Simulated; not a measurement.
## How many bands does the GW gap of Cs3Sr2PbBr9 (perovskite [001] superlattice) (P4/mmm) need?

How do accuracy and time trade against each other in G0W0 on Cs3Sr2PbBr9 (perovskite [001] superlattice) (P4/mmm)?

Program: an electronic-structure code. Level of theory: G0W0 on PBEsol, plane waves, PAW; PAW set soft_1. Results are calculated unless marked as measured.

The structure was built from a prototype and need not be the compound's stable phase.

**1. The structure**

Symmetry: P4/mmm, No. 123, tetragonal system. The conventional cell has a = 5.889 Å, b = 5.889 Å, c = 17.687 Å, α = 90.00°, β = 90.00°, γ = 90.00°. Nearest to Cs lie 12 Br at 4.15 to 4.18 Å. Nearest to Br lie 1 Pb at 2.94 Å and 1 Sr at 2.95 Å and 4 Cs at 4.16 Å. Nearest to Pb lie 6 Br at 2.94 Å. Nearest to Br lie 2 Pb at 2.94 Å and 4 Cs at 4.15 Å. Nearest to Sr lie 6 Br at 2.94 to 2.95 Å. Nearest to Br lie 2 Sr at 2.94 Å and 4 Cs at 4.17 to 4.18 Å. It derives from CsPbBr3. Farther neighbours and most contacts between anions are not listed.

The structure was relaxed with PBEsol. The runs that relaxed it are not among those shown. Spin-orbit coupling is left out unless a step names it.

**2. 276 empty bands, screening to 34 eV**

G0W0 replaces the xc potential by the self-energy, built once from these orbitals. Only a window of levels is corrected, while the sums run over the empty bands that the input names. This step takes PAW set soft_1 files.

input.yaml reads:

```yaml
crystal:
  lattice:
    - [5.8890003622, 0.0, 0.0]
    - [0.0, 5.8890003622, 0.0]
    - [0.0, 0.0, 17.6865225896]
  atoms:
    - { symbol: Cs, position: [0.0, 0.0, 0.0838563045] }
    - { symbol: Br, position: [0.5, 0.5, 0.0828089156] }
    - { symbol: Pb, position: [0.5, 0.5, 0.2491518291] }
    - { symbol: Br, position: [0.5, 0.0, 0.2491518291] }
    - { symbol: Br, position: [0.0, 0.5, 0.2491518291] }
    - { symbol: Cs, position: [0.0, 0.0, 0.4144473537] }
    - { symbol: Br, position: [0.5, 0.5, 0.4154947426] }
    - { symbol: Sr, position: [0.5, 0.5, 0.5823812702] }
    - { symbol: Br, position: [0.5, 0.0, 0.5820383275] }
    - { symbol: Br, position: [0.0, 0.5, 0.5820383275] }
    - { symbol: Cs, position: [0.0, 0.0, 0.7491518291] }
    - { symbol: Br, position: [0.5, 0.5, 0.7491518291] }
    - { symbol: Sr, position: [0.5, 0.5, 0.9159223879] }
    - { symbol: Br, position: [0.5, 0.0, 0.9162653307] }
    - { symbol: Br, position: [0.0, 0.5, 0.9162653307] }
kpoints:
  mp_grid: { grid: [2, 2, 2] }
hamiltonian:
  xc: pbesol
  pseudopotentials: { kind: paw, paw: { folder: soft_1 }, xc_functional: pbe }
scf:
  occupations: { method: fixed }
gw:
  n_empty_bands: 276
  ecut_chi: 34
  qp_bands: [v4, c4]
  qp_kpoints: band_edges
  screening: { model: contour_deformation }
```

Started as:

```console
> dft run input.yaml --threads 8 --pin off --max-ram 17510MiB --backend cpu --events-out ev --progress --plain --runs-dir out
```

Numbers of over 12 decimals in the logs are rounded to 6 here.

The program printed:

```text
Engine: dft, aarch64-unknown-linux-gnu
Pseudopotentials: kind: paw
Pseudopotential: Cs, paw, valence charge 9, recommended cutoff 420 eV (normal), soft_1/Cs.paw
Pseudopotential: Br, paw, valence charge 7, recommended cutoff 420 eV (normal), soft_1/Br.paw
Pseudopotential: Pb, paw, valence charge 14, recommended cutoff 420 eV (normal), soft_1/Pb.paw
Pseudopotential: Sr, paw, valence charge 10, recommended cutoff 420 eV (normal), soft_1/Sr.paw
Functional definition: PBEsol
  exchange = pbesol_x
  correlation = pbesol_c
Crystal: 15 atoms, lattice volume = 613.374 Å³
Basis set: ecut = 420 eV, 11895 PW (Γ)
Bands: 77, of which v1, the nominal top of the filled ones, is band 62 counted from 1 (61 counted from 0)
Symmetry: 16 space group operations
Space group: P4/mmm (ITA 123), of the structure as read, at distance tolerance 8.5e-5 Å
k-points: 6 of 8
Non-local potential: Cs, projectors of the file, l = 0: 3, l = 1: 2, l = 2: 2, l = 3: 2
Non-local potential: Br, projectors of the file, l = 0: 2, l = 1: 2, l = 2: 2
Non-local potential: Pb, projectors of the file, l = 0: 2, l = 1: 2, l = 2: 2, l = 3: 1
Non-local potential: Sr, projectors of the file, l = 0: 3, l = 1: 2, l = 2: 2
PAW form: soft (Blöchl's): semilocal exchange-correlation on the pseudo side does not see the compensation charge
PAW frozen core: Cs, regenerated for the run's functional, and the local potential with it (the file was generated under x = pbe(κ = 0.804, μ = 0.219515), c = pbe(β = 0.066725))
PAW frozen core: Br, regenerated for the run's functional, and the local potential with it (the file was generated under x = pbe(κ = 0.804, μ = 0.219515), c = pbe(β = 0.066725))
PAW frozen core: Pb, regenerated for the run's functional, and the local potential with it (the file was generated under x = pbe(κ = 0.804, μ = 0.219515), c = pbe(β = 0.066725))
PAW frozen core: Sr, regenerated for the run's functional, and the local potential with it (the file was generated under x = pbe(κ = 0.804, μ = 0.219515), c = pbe(β = 0.066725))
PAW one-centre angular grid: Cs, 194 points (default); XC on 64 Gauss nodes
PAW one-centre angular grid: Br, 110 points (default); XC on 64 Gauss nodes
PAW one-centre angular grid: Pb, 590 points (default); XC on 64 Gauss nodes
PAW one-centre angular grid: Sr, 110 points (default); XC on 64 Gauss nodes
Initial density: superposition of atomic densities (chi_scale 0.1, normalization cell, long waves 54 % of neutral atoms (reshape's long-wave potential 1.54 eV rms, cloud 3.90 Å wide))
Initial wavefunctions: pseudopotential atomic-orbital guess
Functional: x = pbesol(κ = 0.804, μ = 0.123457), c = pbesol(β = 0.046)
SCF iter   1: F=—  HF=-60160.310580 eV  |F-HF|=—  |Δ(HF+E_count)|=         —  Δρ=3.06e-2  dr2=2.81e1  ethr=3.10e-3  ⟨swp⟩=9.7  Hψ=2658  notcnv=0  defer=74
preconditioner: auto → Resta (q_TF=auto, 2.090 Å⁻¹)  ε∞=4.2  [insulator: Δε(μ)=0.002 eV  Ē_g=6.904 eV  n_scr=90 (ndim 8)  ℏωp=12.4 eV  f_vac=0.003  ε∞_Penn≈4.2]
SCF iter   2: F=—  HF=-60154.602494 eV  |F-HF|=—  |Δ(HF+E_count)|=    5.71e0  Δρ=1.18e-2  dr2=2.92e0  ethr=3.10e-3  ⟨swp⟩=6.0  Hψ=1406  notcnv=0  defer=67
SCF iter   3: F=—  HF=-60153.563750 eV  |F-HF|=—  |Δ(HF+E_count)|=    1.04e0  Δρ=4.85e-3  dr2=5.46e-1  ethr=2.36e-3  ⟨swp⟩=3.8  Hψ=768  notcnv=0  defer=74
SCF iter   4: F=—  HF=-60153.382328 eV  |F-HF|=—  |Δ(HF+E_count)|=   1.81e-1  Δρ=1.60e-3  dr2=2.81e-2  ethr=4.40e-4  ⟨swp⟩=4.3  Hψ=846  notcnv=0  defer=73
SCF iter   5: F=—  HF=-60153.386251 eV  |F-HF|=—  |Δ(HF+E_count)|=   3.92e-3  Δρ=4.26e-4  dr2=2.22e-3  ethr=2.26e-5  ⟨swp⟩=4.8  Hψ=777  notcnv=0  defer=78
SCF iter   6: F=—  HF=-60153.387320 eV  |F-HF|=—  |Δ(HF+E_count)|=   1.07e-3  Δρ=1.16e-4  dr2=1.44e-4  ethr=1.79e-6  ⟨swp⟩=3.5  Hψ=749  notcnv=0  defer=78
SCF iter   7: F=—  HF=-60153.387428 eV  |F-HF|=—  |Δ(HF+E_count)|=   1.08e-4  Δρ=2.78e-5  dr2=1.20e-5  ethr=1.16e-7  ⟨swp⟩=2.2  Hψ=726  notcnv=0  defer=78
SCF iter   8: F=—  HF=-60153.387436 eV  |F-HF|=—  |Δ(HF+E_count)|=   7.74e-6  Δρ=8.16e-6  dr2=1.84e-6  ethr=9.66e-9  ⟨swp⟩=2.2  Hψ=742  notcnv=0  defer=75
SCF iter   9: F=—  HF=-60153.387436 eV  |F-HF|=—  |Δ(HF+E_count)|=   5.06e-7  Δρ=3.05e-6  dr2=2.39e-7  ethr=1.48e-9  ⟨swp⟩=2.2  Hψ=677  notcnv=0  defer=75
SCF iter  10: F=-60153.387436 eV  HF=-60153.387436 eV  |F-HF|=7.00e-9  |Δ(HF+E_count)|=   8.89e-8  Δρ=9.35e-7  dr2=8.88e-9  ethr=8.06e-11  ⟨swp⟩=22.0  Hψ=3443  notcnv=0
SCF 1 converged in 10 iterations: F = -60153.387436 eV  dr2 = 8.88e-9
  greatest PAW one-centre occupation: 0.986 electrons in one spin orbital (limit 2), on the Sr atom at site 12 (counted from 0), in its partial waves of l = 0
NSCF: frozen V_eff on 6 k-points
G₀W₀ screening: q 1/6
[... further progress lines ...]
SCF converged after 10 iterations
Free energy (F): -60153.387436 eV
Harris-Foulkes:  -60153.387436 eV  (|F-HF|=7.00e-9)
Internal energy: -60153.387436 eV  (E = F + TS)
E sigma→0 (E₀):  -60153.387436 eV
Fermi energy:    3.102542 eV
--- Per-component energies (eV) ---
  E_band       = -754.863025
  E_kinetic    = 2381.092804
  E_local      = -6284.248144  (includes V_loc(G=0)·N_el)
  E_nonlocal   = 1314.591870
  E_hartree    = 2052.957807
  E_xc         = -2845.905602
  E_vxc        = -1849.296724  (∫ρ·V_xc dr)
  E_paw        = -50871.017334  (= ΣΔE_a)
  E_vpaw       = -422.916256  (= ΣTr[D̂ρ^β])
  E_aug_tail   = -0.000060  (compensation charges beyond the density's cutoff)
  E_ewald      = -5902.452572
  E_core_change = 1.593796  (= ΣΔE_core)
  E_smearing   = -0.000000  (= −TS)
  E_closure    = -0.000000  (closes the sum)
  Σ components = -60153.387436   (vs F -60153.387436, Δ=0.00e0)
--- Band table (eV; the first three rows and the last of 6) ---
  k-point 0: bands = [... 58 lower, 1.5836, 1.5961, 1.6501, 1.6501, 6.1772, 6.9246, 6.9346, 7.0746, ... 11 higher]
  k-point 1: bands = [... 58 lower, 1.5953, 1.6386, 1.6386, 1.7204, 6.2860, 6.5783, 6.9372, 7.0706, ... 11 higher]
  k-point 2: bands = [... 58 lower, 1.5005, 1.7581, 1.7868, 2.3766, 5.7048, 6.7140, 7.3668, 7.8258, ... 11 higher]
  k-point 5: bands = [... 58 lower, 1.8864, 1.8919, 1.9349, 3.1025, 5.1812, 5.1812, 6.1582, 7.8687, ... 11 higher]
--- G₀W₀: contour deformation, 6 samples at zero and on the imaginary axis and 1 off it, 8 q-points, 276 empty bands' worth ---
  eigenvalues of the whole cell's RPA ε∞ on this k-mesh (on a slab, of 1 + 4πα/V) = 3.0303, 5.3373, 5.3373; static W/v taken at q = 0 is -0.090108
  bands read: the sum over 338 bands ends inside a degenerate multiplet in 1 slot, whose members it reads at an even weight; the widest, k=1: bands 338 to 339 (counted from 1) at 1/2 each
  gw.qp_kpoints: band_edges: 6 of 6 stored k-points solved, in 1 pass; an edge of the gap read off the rows below is read off those points alone
    ik  band        ε_KS         Σx   Σc(E_QP)       V_xc       Z   E_QP_lin       E_QP  E_QP is
     0    59      1.5836   -19.6038     3.0251   -15.7826  0.7646     0.7657     0.7876  root
     0    60      1.5961   -19.3166     2.9750   -15.6574  0.7586     0.8961     0.9121  root
     0    61      1.6501   -19.7217     3.0208   -15.9454  0.7639     0.8751     0.8946  root
     0    62      1.6501   -19.7217     3.0208   -15.9454  0.7639     0.8751     0.8946  root
     0    63      6.1772    -4.2026    -3.1649    -7.9617  0.8118     6.7815     6.7714  root
     0    64      6.9246    -7.3232    -3.1420   -11.4201  0.7940     7.9114     7.8795  root
     0    65      6.9346    -4.9453    -3.5408    -9.5925  0.7966     8.0871     8.0410  root
     0    66      7.0746    -5.1039    -3.6171    -9.8729  0.7945     8.2782     8.2264  root
     1    59      1.5953   -19.6015     3.0317   -15.7951  0.7630     0.7998     0.8206  root
     1    60      1.6386   -19.7164     3.0164   -15.9292  0.7649     0.8475     0.8678  root
     1    61      1.6386   -19.7164     3.0164   -15.9292  0.7649     0.8475     0.8678  root
     1    62      1.7204   -19.4908     2.7011   -16.2507  0.7659     1.1726     1.1816  root
     1    63      6.2860    -5.2299    -3.1546    -9.0879  0.8068     7.0044     6.9894  root
     1    64      6.5783    -4.2688    -3.1655    -8.0553  0.8105     7.2106     7.1993  root
     1    65      6.9372    -4.9502    -3.5437    -9.6021  0.7965     8.0918     8.0454  root
     1    66      7.0706    -5.0939    -3.6117    -9.8540  0.7946     8.2703     8.2190  root
     2    59      1.5005   -19.4380     3.0509   -15.6407  0.7590     0.7346     0.7541  root
     2    60      1.7581   -19.2619     2.9753   -15.5226  0.7620     0.9740     0.9942  root
     2    61      1.7868   -19.3140     3.0615   -15.5637  0.7538     1.0815     1.0980  root
     2    62      2.3766   -19.6513     2.3711   -17.0040  0.7660     2.0982     2.1004  root
     2    63      5.7048    -8.7869    -3.1020   -13.0734  0.7812     6.9456     6.8893  root
     2    64      6.7140    -9.0646    -3.0166   -13.2457  0.7852     7.9312     7.8785  root
     2    65      7.3668    -5.4782    -3.6608   -10.3107  0.7910     8.5931     8.5385  root
     2    66      7.8258    -4.8973    -3.1474    -8.8424  0.8051     8.6441     8.6236  root
[...]
5    59      1.8864   -19.5034     2.9783   -15.7347  0.7651     1.0745     1.0959  root
     5    60      1.8919   -19.5219     2.9811   -15.7525  0.7650     1.0822     1.1035  root
     5    61      1.9349   -19.5286     3.1072   -15.7536  0.7523     1.2516     1.2670  root
     5    62      3.1025   -19.6423     2.0821   -17.4343  0.7739     2.9763     2.9767  root
     5    63      5.1812    -8.1376    -3.0434   -12.2816  0.7868     6.3266     6.2819  root
     5    64      5.1812    -8.1376    -3.0434   -12.2816  0.7868     6.3266     6.2819  root
     5    65      6.1582    -8.2998    -2.9443   -12.3173  0.7916     7.2721     7.2314  root
     5    66      7.8687    -3.3892    -3.2422    -7.3289  0.8093     8.5810     8.5661  root
```

The job ended after 1.8 min (8 threads of Arm Neoverse N1, shared host; peak memory 4.5 GiB).

The column dr2 measures how far the density is from self-consistency, as an energy; F and HF (Harris–Foulkes) agree once it is small.

Numbers from this step:

* bands summed: 338
* RPA ε∞ on this mesh (eigenvalues): 3.030, 5.337, 5.337
* plane waves in the screening matrix: 269
* q-points in the mesh: 8
* G0W0 gap on the mesh: 3.305 eV
* k of the valence top: -0.5, -0.5, -0.5
* k of the conduction bottom: -0.5, -0.5, -0.5
* starting gap on the mesh: 2.079 eV
* Z at the valence top: 0.7739
* Z at the conduction bottom: 0.7868
* least direct G0W0 gap on the computed points: 3.305 eV

The gap on the mesh goes from 2.08 eV to 3.31 eV, a correction of +1.23 eV. Between the two edge states, bare exchange in place of the xc potential would open the gap by 6.35 eV, and correlation takes back 5.13 eV.

**3. 1072 empty bands, screening to 84 eV**

Another rung: the empty bands reach about as high as the screening cutoff, so the two stay in balance.

Edit input.yaml of step 2 so:

```diff
@@ -29,4 +29,4 @@
 gw:
-  n_empty_bands: 276
-  ecut_chi: 34
+  n_empty_bands: 1072
+  ecut_chi: 84.0
   qp_bands: [v4, c4]
```

The program printed:

```text
[...]
Crystal: 15 atoms, lattice volume = 613.374 Å³
Basis set: ecut = 420 eV, 11895 PW (Γ)
Bands: 77, of which v1, the nominal top of the filled ones, is band 62 counted from 1 (61 counted from 0)
Symmetry: 16 space group operations
[...]
k-points: 6 of 8
[...]
SCF iter   1: F=—  HF=-60160.310580 eV  |F-HF|=—  |Δ(HF+E_count)|=         —  Δρ=3.06e-2  dr2=2.81e1  ethr=3.10e-3  ⟨swp⟩=9.7  Hψ=2658  notcnv=0  defer=74
[...]
SCF iter  10: F=-60153.387436 eV  HF=-60153.387436 eV  |F-HF|=7.00e-9  |Δ(HF+E_count)|=   8.89e-8  Δρ=9.35e-7  dr2=8.88e-9  ethr=8.06e-11  ⟨swp⟩=22.0  Hψ=3443  notcnv=0
SCF 1 converged in 10 iterations: F = -60153.387436 eV  dr2 = 8.88e-9
[...]
NSCF: frozen V_eff on 6 k-points
G₀W₀ screening: q 1/6
[... further progress lines ...]
SCF converged after 10 iterations
Free energy (F): -60153.387436 eV
[...]
Internal energy: -60153.387436 eV  (E = F + TS)
E sigma→0 (E₀):  -60153.387436 eV
Fermi energy:    3.102542 eV
[...]
--- Band table (eV; the first three rows and the last of 6) ---
  k-point 0: bands = [... 58 lower, 1.5836, 1.5961, 1.6501, 1.6501, 6.1772, 6.9246, 6.9346, 7.0746, ... 11 higher]
  k-point 1: bands = [... 58 lower, 1.5953, 1.6386, 1.6386, 1.7204, 6.2860, 6.5783, 6.9372, 7.0706, ... 11 higher]
  k-point 2: bands = [... 58 lower, 1.5005, 1.7581, 1.7868, 2.3766, 5.7048, 6.7140, 7.3668, 7.8258, ... 11 higher]
  k-point 5: bands = [... 58 lower, 1.8864, 1.8919, 1.9349, 3.1025, 5.1812, 5.1812, 6.1582, 7.8687, ... 11 higher]
[...]
0    59      1.5836   -19.6038     2.6541   -15.7826  0.7564     0.3628     0.4166  root
     0    60      1.5961   -19.3166     2.6017   -15.6574  0.7502     0.4958     0.5388  root
     0    61      1.6501   -19.7217     2.6413   -15.9454  0.7556     0.4650     0.5152  root
     0    62      1.6501   -19.7217     2.6413   -15.9454  0.7556     0.4650     0.5152  root
     0    63      6.1772    -4.2026    -3.2958    -7.9617  0.8110     6.6462     6.6405  root
     0    64      6.9246    -7.3232    -3.4336   -11.4201  0.7902     7.6010     7.5879  root
     0    65      6.9346    -4.9453    -3.8306    -9.5925  0.7938     7.7723     7.7511  root
     0    66      7.0746    -5.1039    -3.9183    -9.8729  0.7915     7.9488     7.9253  root
[...]
5    63      5.1812    -8.1376    -3.4120   -12.2816  0.7828     5.9294     5.9133  root
     5    64      5.1812    -8.1376    -3.4120   -12.2816  0.7828     5.9294     5.9133  root
     5    65      6.1582    -8.2998    -3.3120   -12.3173  0.7868     6.8780     6.8637  root
     5    66      7.8687    -3.3892    -3.4125    -7.3289  0.8089     8.4036     8.3958  root
```

Elapsed: 16 min, on 8 threads; peak memory 13 GiB; 1.9 h of CPU time.

Numbers from this step:

* bands summed: 1134
* RPA ε∞ on this mesh (eigenvalues): 3.002, 5.202, 5.202
* plane waves in the screening matrix: 1079
* q-points in the mesh: 8
* G0W0 gap on the mesh: 3.485 eV
* k of the valence top: -0.5, -0.5, -0.5
* k of the conduction bottom: -0.5, -0.5, -0.5
* starting gap on the mesh: 2.079 eV
* Z at the valence top: 0.7656
* Z at the conduction bottom: 0.7828
* least direct G0W0 gap on the computed points: 3.485 eV

Against the run with 2×2×2 mesh, 276 empty bands, screening to 34 eV, PAW set soft_1 files, the gap moves by +0.18 eV.

**4. Side by side**

Times are wall times on 8 threads of Arm Neoverse N1, shared host, good to a factor of about two.

```tsv
mesh	files	frequency	bands summed	cutoff (eV)	start (eV)	G0W0 (eV)	time	host memory (GiB)
2×2×2	PAW set soft_1	contour deformation	338	34	2.079	3.305	1.8 min	4.5
2×2×2	PAW set soft_1	contour deformation	1134	84	2.079	3.485	16 min	13
```

The parts of the quasiparticle energy at the two band edges (eV; QP = start + Σx + Σc − Vxc):

```tsv
run	edge	start	Σx	Σc	Vxc	Z	QP
338 bands	valence top	3.10	-19.64	2.08	-17.43	0.77	2.98
338 bands	conduction bottom	5.18	-8.14	-3.04	-12.28	0.79	6.28
1134 bands	valence top	3.10	-19.64	1.53	-17.43	0.77	2.43
1134 bands	conduction bottom	5.18	-8.14	-3.41	-12.28	0.78	5.91
```

**5. Summary of results**

| Item | Value |
| --- | --- |
| 338 bands, 34 eV | 3.305 eV |
| 1134 bands, 84 eV | 3.485 eV |
| estimated limit in bands and cutoff | 3.56 eV |
| mesh and start | 2×2×2, PBEsol |

A line in one over the bands through the two rungs gives 3.56 eV, +0.08 eV from the top rung; with two points alone it is an unchecked estimate. The rungs stand 0.26 eV (338 bands) and 0.08 eV (1134 bands) from it. From 338 to 1134 bands the gap moves by +0.18 eV while the time grows 8.8-fold. Σc changes by −0.55 eV at the valence top and −0.37 eV at the conduction bottom, so the levels themselves move more than the gap between them. The 2×2×2 mesh is coarse for this cell (its supercell is 12 Å along the shortest edge). The RPA ε∞ on it, from the PBEsol start, is 3.00 and 5.20; such meshes misread the long-range screening, most where the gap is narrow. Where an edge is built on 6p states of lead, bismuth or thallium, scalar-relativistic gaps usually stand too wide, by a few tenths to over one eV. The many-body steps are scalar-relativistic: spin-orbit coupling is not in them.

[Paths, hosts, dates, memory and timing lines, banners, echoed tables and standing remarks are left out of the program output.]

[Logs are printed without paths, hosts, clocks, repeated set-up lines and the standing remarks that a program may print on its own settings, such as how far it seeks lower states.]

[Runs of the session that timed out or met a known fault of the program may be left out.]

[Cells called generated may have been cut or substituted from an entry of the Crystallography Open Database or the Materials Project.]

[Hosts, paths, dates, database ids (printed as entryN), source tags and the programs' standing remarks are cut or masked in the printed files.]
